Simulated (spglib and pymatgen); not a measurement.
Total pair distribution g(r) of the ideal crystal, all pairs weighted alike, broadened by a Gaussian of σ = 0.08 Å:

| r (Å) | g(r) |
|---|---|
| 2.4 | 0.00 |
| 2.5 | 0.11 |
| 2.6 | 2.09 |
| 2.7 | 8.26 |
| 2.8 | 6.86 |
| 2.9 | 1.20 |
| 3.0 | 0.04 |
| 3.1 | 0.00 |
| 3.2 | 0.00 |
| 3.3 | 0.00 |
| 3.4 | 0.00 |
| 3.5 | 0.00 |
| 3.6 | 0.01 |
| 3.7 | 0.21 |
| 3.8 | 1.48 |
| 3.9 | 2.21 |
| 4.0 | 0.69 |
| 4.1 | 0.05 |
| 4.2 | 0.00 |
| 4.3 | 0.00 |
| 4.4 | 0.00 |
| 4.5 | 0.05 |
| 4.6 | 1.11 |
| 4.7 | 5.15 |
| 4.8 | 4.99 |
| 4.9 | 1.01 |
| 5.0 | 0.04 |
| 5.1 | 0.00 |
| 5.2 | 0.00 |
| 5.3 | 0.17 |
| 5.4 | 1.34 |
| 5.5 | 2.26 |
| 5.6 | 0.80 |
| 5.7 | 0.06 |
| 5.8 | 0.00 |
| 5.9 | 0.06 |
| 6.0 | 0.97 |

Question: To which candidate does the pair distribution belong?
A) NbRh3, Pm-3m (No. 221), a = b = c = 3.8789 Å, α = β = γ = 90.00°
B) NbRh, P2/m (No. 10), a = 4.8892 Å, b = 2.8478 Å, c = 7.0513 Å, α = γ = 90.00°, β = 104.05°
C) Nb3Rh, Pm-3n (No. 223), a = b = c = 5.1715 Å, α = β = γ = 90.00°
D) NbRh, Pmma (No. 51), a = 4.5789 Å, b = 2.8311 Å, c = 4.9173 Å, α = β = γ = 90.00°

Answer: A, NbRh3, Pm-3m (No. 221), a = b = c = 3.8789 Å, α = β = γ = 90.00°

Other candidates: NbRh, DFT-relaxed, Materials Project mp-11515; Nb3Rh, DFT-relaxed, Materials Project mp-1545; NbRh, DFT-relaxed, Materials Project mp-567345.

Structure: Materials Project mp-2449, relaxed with DFT. Analysis: spglib and pymatgen, 0.01 Å.
